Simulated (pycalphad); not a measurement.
Source of the numbers: pycalphad with the COST 507 light-alloy database (1999); pressure 1 atm. The database dates from 1999; later assessments differ in places, in temperatures and in the compounds included. Kinetics are ignored, which matters at the lower temperatures.

Molar enthalpy of Fe-61.3Ti (at.%) in equilibrium (SER reference):

```
T (K)  H (kJ/mol)         phases
-----  ----------  -------------
2150        68.42         liquid
2075        64.95         liquid
2000        61.49         liquid
1925        58.03         liquid
1850        54.57         liquid
1775        51.15         liquid
1700        47.82         liquid
1625        44.61         liquid
1550        41.51         liquid
1475        33.74  liquid + FETI
1400        27.56  liquid + FETI
1325        18.16     FETI + bcc
1250        15.50     FETI + bcc
1175        12.93     FETI + bcc
1100        10.42     FETI + bcc
1025         7.98     FETI + bcc
950          5.60     FETI + bcc
875          3.28     FETI + bcc
800         -0.65     FETI + hcp
725         -2.84     FETI + hcp
650         -4.97     FETI + hcp
575         -7.06     FETI + hcp
500         -9.09     FETI + hcp
```

Cooling from 1550 K to 1325 K, across the freezing range, releases 23.3 kJ/mol, or 458 J/g. The slope is 41 J/(mol K) in the liquid and 35 J/(mol K) just below the solidus, where it includes any heat of precipitation. Liquidus 1523 K, solidus 1349 K. Changes were sought between steps of 75 K, so a narrower field can be missed.

Database names, with the compositions (at.%) that they take in these runs: FETI: Fe 50 Ti 50.
